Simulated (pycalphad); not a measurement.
Computed with pycalphad from the COST 507 light-alloy database (1999), at 1 atm. The database dates from 1999; later assessments differ in places, in temperatures and in the compounds included. Phase fractions are per mole of atoms.

Problem. Give the equilibrium state of Zr-0.73Al (at.%) at 1827 °C.

Solution. bcc, fraction 0.947, with 0.65 Al at.%; liquid, fraction 0.053, with 2.2 Al at.%.
